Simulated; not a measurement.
The pair A = AsH3 (SMILES [AsH3]) (first 4 atoms), B = CH4S (SMILES CS); geometry from B3LYP-D3(BJ)/def2-TZVP.
(charge 0, multiplicity 1):
```
atom    x (Å)    y (Å)    z (Å)
----  -------  -------  -------
As    -0.1315  -0.1540  -0.1337
H     -1.1156   0.9584   0.2007
H     -0.4326  -0.0596  -1.6302
H      1.0339   0.8189  -0.2413
C     -1.0548  -0.5622   3.5905
S      0.4257   0.4836   3.4063
H     -0.9718  -1.2128   4.4583
H     -1.8907   0.1192   3.7393
H     -1.2317  -1.1477   2.6905
H      1.3063  -0.5105   3.2084
```

Frozen-core correlation. Filled d and f shells under p-block atoms count as core. MP2 and its Hartree–Fock in def2-QZVPPD, def2-TZVPPD are density fitted.

The values were computed with an electronic-structure code (Gaussian orbitals).

The counterpoise-corrected interaction energy is E(AB) − E(A in the pair's basis) − E(B in the pair's basis). Total energies (hartree):

| level | AB | A in the pair's basis | B in the pair's basis |
|---|---|---|---|
| HF/def2-TZVPPD | -2673.6834222 | -2235.9318630 | -437.7531128 |
| MP2/def2-TZVPPD | -2674.2118731 | -2236.0902367 | -438.1185093 |
| HF/def2-QZVPPD | -2673.7413988 | -2235.9769899 | -437.7659563 |
| MP2/def2-QZVPPD | -2674.3060619 | -2236.1456520 | -438.1568738 |
| MP2/def2-SVPD | -2673.6647919 | -2235.7846727 | -437.8775091 |
| CCSD(T)/def2-SVPD | -2673.7420839 | -2235.8170917 | -437.9229597 |

Work out the counterpoise-corrected interaction energy at the basis-set limit: extrapolate the MP2 correlation part as X⁻³, take Hartree–Fock from the larger set, and add the CCSD(T) − MP2 difference of def2-SVPD.


1. Differences (1 hartree = 627.509 kcal/mol): HF/def2-TZVPPD 0.975; MP2/def2-TZVPPD -1.962; HF/def2-QZVPPD 0.971; MP2/def2-QZVPPD -2.219; MP2/def2-SVPD -1.638; CCSD(T)/def2-SVPD -1.275.
2. Correlation parts, MP2 less HF: -2.937 in def2-TZVPPD (X = 3), -3.190 in def2-QZVPPD (X = 4).
3. Limit (4³·(-3.190) − 3³·(-2.937))/(4³ − 3³) = -3.374; with HF/def2-QZVPPD it gives -2.403.
4. CCSD(T) less MP2 in def2-SVPD: 0.362.
Result: -2.04 kcal/mol, against -1.96 at MP2/def2-TZVPPD. It is an estimate of this method's limit, not of the exact value.

The program is a quantum-chemistry and plane-wave code.
